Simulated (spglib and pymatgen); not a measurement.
Space group F-43m (No. 216); a = b = c = 14.0937 Å, α = β = γ = 90.00°

| atom | site | symmetry | x | y | z |
|---|---|---|---|---|---|
| Nd | 24f | 2.mm | 0.0000 | 0.0000 | 0.1882 |
| Nd | 24g | 2.mm | 0.0614 | 0.2500 | 0.2500 |
| Nd | 16e | .3m | 0.6561 | 0.6561 | 0.6561 |
| Mg | 16e | .3m | 0.4219 | 0.4219 | 0.4219 |
| Ru | 16e | .3m | 0.8625 | 0.8625 | 0.8625 |

Task: Compute the powder pattern for Co Kα radiation (λ = 1.79026 Å).

Result: Simulated powder pattern, Co Kα, λ = 1.79026 Å (kinematic, ideal powder, no thermal factors, no anomalous dispersion; the 30 strongest lines at most, above 1 %, up to 2θ = 90°):

```csv
2θ (°),d (Å),I/Imax (%),hkl
12.63,8.137,28,(111)
14.60,7.047,7.2,(200)
20.70,4.983,1.9,(220)
24.32,4.249,3.5,(311)
29.43,3.523,2.8,(400)
32.14,3.233,46,(331)
33.00,3.151,3.2,(420)
36.26,2.877,59,(422)
38.54,2.712,100,(511)+(333)
42.11,2.491,37,(440)
44.14,2.382,7.6,(531)
44.80,2.349,5.5,(600)+(442)
47.37,2.228,2.3,(620)
49.23,2.149,6.7,(533)
52.21,2.034,2.8,(444)
53.95,1.974,11,(551)+(711)
54.52,1.954,5.7,(640)
58.40,1.835,11,(553)+(731)
61.07,1.762,2.7,(800)
62.65,1.722,15,(733)
63.17,1.709,2.6,(644)+(820)
65.22,1.661,52,(822)+(660)
66.74,1.627,14,(555)+(751)
70.71,1.547,2.6,(911)+(753)
74.58,1.477,4.8,(931)
78.39,1.416,12,(933)+(755)
80.74,1.382,9.9,(10 2 0)+(862)
82.14,1.362,13,(951)+(773)
82.61,1.356,1.6,(10 2 2)+(666)
86.32,1.309,3.0,(10 4 0)+(864)
```

Coordinates from mp-605835 of the Materials Project (computed, not measured). (spglib and pymatgen; tolerance 0.01 Å.)
